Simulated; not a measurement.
The gradient vanishes at this geometry of C2H2.

```xyz
4

C      0.0174     0.0224    -0.1253
C     -0.4919    -0.6399     0.8693
H      0.9842    -0.2651    -0.5553
H     -0.5097     0.8826    -0.5549
```
Charge 0, spin multiplicity 1.

Q: A frequency calculation with PBE/def2-TZVP, restricted as run follows. What does it show?

A: Minimum. Modes (cm⁻¹): 222, 693, 1153, 1670, 3051, 3125. Another start of this set ends 45.1 kcal/mol lower at this level (C#C; D∞h).
